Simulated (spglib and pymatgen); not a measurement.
Rb₂Nb₃Cl₇O₅: a form to analyse

Space group C2/c (No. 15); a = 17.283 Å, b = 9.037 Å, c = 11.324 Å, α = γ = 90.00°, β = 111.16°

```tsv
atom	site	symmetry	x	y	z
Rb	8f	1	0.2023	0.0400	0.3561
Nb	4e	2	0.0000	0.4653	0.2500
Nb	8f	1	0.4975	0.2886	0.0264
Cl	8f	1	0.1492	0.2109	0.6250
Cl	8f	1	0.1487	0.4295	0.3309
Cl	4e	2	0.0000	0.0930	0.7500
Cl	8f	1	0.1530	0.2096	0.0422
O	8f	1	0.0013	0.2878	0.1209
O	8f	1	0.4985	0.1024	0.1256
O	4a	-1	0.0000	0.0000	0.0000
```

Primitive lattice vectors (Å):
```
 8.6415  -4.5184   0.0000
 8.6415   4.5184   0.0000
-4.0871   0.0000  10.5607
```

Question: Give the reciprocal lattice vectors (with 2π) and the volume of the Brillouin zone.

Answer: rows in 1/Å:
```
 0.3635  -0.6953   0.1407
 0.3635   0.6953   0.1407
 0.0000   0.0000   0.5950
```

Zone volume 0.3008 Å⁻³.

Question: How many irreducible k-points remain of a Γ-centred 6×6×4 mesh, with time reversal?

Answer: 47 of 144.

The structure is the DFT-relaxed one (GGA, GGA+U or r2SCAN) of Materials Project entry mp-558393. By spglib and pymatgen, symprec 0.01 Å.
